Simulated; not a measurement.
# Diamond (Fd-3m, 2 atoms a cell): a band-gap study from PBE to G0W0 at the band limit, part 2 of 2

Wanted: the gap of Diamond (Fd-3m, 2 atoms a cell) by functionals, hybrids and G0W0, carried to the basis limit, with what remains uncertain.

Density functionals, hybrids, G0W0, plane waves, PAW. Known limits of the many-body steps: not at the basis limit; coarse k mesh.

So far. Step 12 (G0W0@PBE, 6×6×6 mesh, 33 empty bands, screening to 120 …): Against the run with 8×8×8 mesh, 33 empty bands, screening to 120 eV, PAW set soft_1 files, the gap moves by +0.06 eV. A band edge is found at another k point on this mesh. Step 13 (G0W0@HSE06, 8×8×8 mesh, 33 empty bands, screening to …): Against the run with 8×8×8 mesh, 33 empty bands, screening to 120 eV, PAW set soft_1 files on PBE, the gap moves by +0.40 eV, while the start moved by +1.15 eV.

In doubt: masses and optical values from hybrid runs of this build are listed as unsure, which bears on the screening that GW takes from such a start.

## 14. G0W0@PBE, 8×8×8 mesh, 33 empty bands, screening to 120 eV, plasmon pole, PAW set soft_1 files

A plasmon pole stands in for the full frequency dependence of the screening; this run shows what that costs in accuracy.

This step: G0W0 on PBE, plane waves, PAW; PAW set soft_1.

Contents of input.yaml:

```yaml
crystal:
  lattice:
    - [0.0, 1.78337, 1.78337]
    - [1.78337, 0.0, 1.78337]
    - [1.78337, 1.78337, 0.0]
  atoms:
    - { symbol: C, position: [0.0, 0.0, 0.0] }
    - { symbol: C, position: [0.25, 0.25, 0.25] }
kpoints:
  mp_grid: { grid: [8, 8, 8] }
hamiltonian:
  xc: pbe
  pseudopotentials: { kind: paw, paw: { folder: soft_1 } }
scf:
  occupations: { method: fixed }
gw:
  n_empty_bands: 33
  ecut_chi: 120
  qp_bands: [v2, c2]
  qp_kpoints: band_edges
  screening: { model: godby_needs }
```

Command:

```bash
dft run input.yaml --threads 3 --pin off --max-ram 92160MiB --backend cuda --events-out ev --progress --plain --runs-dir out --devices 1 --max-vram 13GiB
```

Wall time 19 s (1 × NVIDIA H100 80GB HBM3 (shared by 6 runs) with 3 threads of AMD EPYC 7R13 (Zen 3), shared host); peak memory 0.93 GiB; 16 s of CPU time.

Numbers from this step:

```
bands summed                                 : 37
plasmon-pole fit frequency                   : 31.18 eV
RPA ε∞ on this mesh (eigenvalues)            : 5.772, 5.772, 5.772
plane waves in the screening matrix          : 27
G0W0 gap on the mesh                         : 5.308 eV
k of the valence top                         : 0, 0, 0
k of the conduction bottom                   : 0, 0.375, 0.375
starting gap on the mesh                     : 4.141 eV
least direct G0W0 gap on the computed points : 7.216 eV
```

Against the run with 8×8×8 mesh, 33 empty bands, screening to 120 eV, PAW set soft_1 files, the gap moves by −0.02 eV.

## 15. G0W0@PBE, 8×8×8 mesh, 33 empty bands, screening to 120 eV, hard PAW files

Other atomic data (hard PAW) test the pseudisation: the cutoff goes from 420 to 820 eV, with the same valence electrons.

This step: G0W0 on PBE, plane waves, PAW.

input.yaml, the sections that differ from step 14:

```yaml
hamiltonian:
  xc: pbe
  pseudopotentials: { kind: paw, source: dft }
gw:
  n_empty_bands: 33
  ecut_chi: 120
  qp_bands: [v2, c2]
  qp_kpoints: band_edges
  screening: { model: contour_deformation }
# crystal, kpoints, scf: as in step 14
```

Elapsed: 24 s, on 1 × NVIDIA H100 80GB HBM3 (shared by 6 runs) with 3 threads; peak memory 0.96 GiB; 19 s of CPU time.

This step gave:

* bands summed: 37
* RPA ε∞ on this mesh (eigenvalues): 5.771, 5.771, 5.771
* plane waves in the screening matrix: 27
* G0W0 gap on the mesh: 5.328 eV
* k of the valence top: 0, 0, 0
* k of the conduction bottom: 0, 0.375, 0.375
* starting gap on the mesh: 4.137 eV
* least direct G0W0 gap on the computed points: 7.234 eV

Against the run with 8×8×8 mesh, 33 empty bands, screening to 120 eV, PAW set soft_1 files, the gap moves by −0.002 eV.

## 16. G0W0@LDA, 8×8×8 mesh, 33 empty bands, screening to 120 eV, PAW set soft_1 files

This step: G0W0 on LDA, plane waves, PAW; PAW set soft_1.

Edit input.yaml of step 15 so:

```diff
@@ -11,4 +11,4 @@
 hamiltonian:
-  xc: pbe
-  pseudopotentials: { kind: paw, source: dft }
+  xc: lda
+  pseudopotentials: { kind: paw, paw: { folder: soft_1 }, xc_functional: pbe }
 scf:
```

It took 14 s on 1 × NVIDIA H100 80GB HBM3 (shared by 6 runs) with 3 threads; peak memory 0.92 GiB; 11 s of CPU time.

This step gave:

- bands summed: 37
- RPA ε∞ on this mesh (eigenvalues): 5.801, 5.801, 5.801
- plane waves in the screening matrix: 27
- G0W0 gap on the mesh: 5.300 eV
- k of the valence top: 0, 0, 0
- k of the conduction bottom: 0, 0.375, 0.375
- starting gap on the mesh: 4.107 eV
- least direct G0W0 gap on the computed points: 7.203 eV

Against the run with 8×8×8 mesh, 33 empty bands, screening to 120 eV, PAW set soft_1 files on HSE06, the gap moves by −0.43 eV, while the start moved by −1.18 eV.

## 17. The ladder

Times are wall times on 1 × NVIDIA H100 80GB HBM3 (shared by 6 runs) with 3 threads of AMD EPYC 7R13 (Zen 3), shared host, good to a factor of about two. G0W0 rows are gaps on the mesh, lowered by the amount that the mesh misses the start's edges, a rough step that assumes the same correction there.

```tsv
level	gap (eV)	least direct gap (eV)	time
PBE	4.14	5.59	12 s
LDA	4.11	5.54	9.5 s
r2SCAN	4.35	5.88	12 s
HSE06	5.29	6.98	14 s
PBE0	6.04	7.70	30 s
DDH-PBE0	5.43	7.03	26 s
G0W0@PBE (12 empty bands)	5.06	-	17 s
G0W0@PBE (33 empty bands)	5.33	-	14 s
G0W0@PBE (72 empty bands)	5.47	-	17 s
G0W0@PBE (33 empty bands, 6×6×6)	5.37	-	9.9 s
G0W0@HSE06 (33 empty bands)	5.73	-	33 s
G0W0@PBE (33 empty bands, plasmon pole)	5.31	-	19 s
G0W0@PBE (33 empty bands, hard PAW)	5.33	-	24 s
G0W0@LDA (33 empty bands)	5.30	-	14 s
```

## 18. Adding up the best estimate

```tsv
term	eV	running total (eV)
G0W0 on the mesh, top rung	5.472	5.472
to the limit, by a line in one over the bands through the two top rungs	+0.135	5.607
```

Changes that are not added in, each against a run with equal bands and cutoff:

```tsv
change	eV
start HSE06	+0.40
plasmon pole in place of full frequency	−0.02
hard PAW files	−0.002
start LDA	−0.03
```

## 19. What came out

- PBE gap: 4.14 eV, indirect
- HSE06: 5.29 eV
- PBE0: 6.04 eV
- DDH-PBE0: 5.43 eV
- G0W0, top rung on the mesh: 5.47 eV
- best estimate, G0W0@PBE: 5.61 eV
- GW settings of the top rung: 8×8×8 mesh, 72 empty bands, screening to 200 eV, PAW set soft_1 files
- known limits: one-shot GW, static lattice

**Reading.** The best estimate for G0W0@PBE is 5.61 eV, indirect by PBE, against 4.14 eV at the start. The pair of rungs below gives a limit −0.07 eV away. Of the changes left open the largest, +0.40 eV, comes from starting at HSE06. Among the functionals DDH-PBE0 comes nearest: −0.18 eV from the estimate. That ranking leans on the start chosen for G0W0. The RPA ε∞ on the GW mesh averages 5.6 against 5.8 from perturbation theory, which takes a denser mesh of its own and holds the xc response as well. All runs took 4.4 min, 55 % of it in G0W0. Against experiment, by the best estimate: the gap of 5.61 eV lies +0.11 eV from the measured 5.5 eV (kind not stated, quoted 2019); the gap of 5.61 eV lies +0.14 eV from the measured 5.47 eV (kind not stated, quoted 2024). The calculation has static nuclei and no excitons; a measured gap holds zero-point and thermal motion, which mostly lowers it.

[Paths, hosts, dates, memory and timing lines, banners, echoed tables and standing remarks are left out of the program output.]

[Logs are printed without paths, hosts, clocks, repeated set-up lines and the standing remarks that a program may print on its own settings, such as how far it seeks lower states.]

[Runs of the session that timed out or met a known fault of the program may be left out.]

[Cells called generated may have been cut or substituted from an entry of the Crystallography Open Database or the Materials Project.]

[Hosts, paths, dates, database ids (printed as entryN), source tags and the programs' standing remarks are cut or masked in the printed files.]
